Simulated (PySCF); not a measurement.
Gas-phase reaction: 3 SbH3 + C3H8 + 2 C3H5 (allyl) ⇌ 3 Sb(CH3)3

Method: PySCF energies (xtb for GFN2) plus ideal-gas RRHO corrections (1 bar). S°(298 K) at PBE0/def2-TZVP differs from the NASA 1993 table for C3H5 (allyl) (-17 J/mol/K); whether the harmonic model or the table's entry is off was not settled. † marks an energy on the PBE0/def2-TZVP geometry and frequencies; other levels use their own. Open shells (unrestricted): C3H5 (allyl) (multiplicity 2); the rest are closed-shell singlets. GFN2 has no spin-polarisation term. Sb: scalar-relativistic def2 core potential, no spin-orbit coupling. The harmonic model lacks anharmonicity and excited electronic states, which grow with temperature; levels with a mode under 35 cm⁻¹ are left out. Internal rotation in C3H8 is treated as a harmonic vibration of one conformer, which makes the entropy rough. Soft modes under 120 cm⁻¹ make the harmonic entropy rough for Sb(CH3)3.

| level | ΔE electronic, kJ | ΔH°(298 K), kJ | ΔS°(298 K), J/K | ΔG°(1200 K), kJ |
|---|---|---|---|---|
| GFN2-xTB | -578 | -478 | -393 | -26 |
| M06-2X/def2-TZVP† | -688 | -604 | -409 | -140 |
| PBE/def2-TZVP† | -594 | -510 | -409 | -46 |
| PBE0/def2-SVP† | -549 | -466 | -409 | -1 |
| PBE0/def2-TZVP | -603 | -520 | -409 | -55 |
| LDA/def2-TZVP† | -674 | -591 | -409 | -127 |
| ωB97X-V/def2-TZVP† | -636 | -553 | -409 | -88 |
ΔH° is lowest at M06-2X/def2-TZVP† and highest at PBE0/def2-SVP†. No reference value is set beside these.
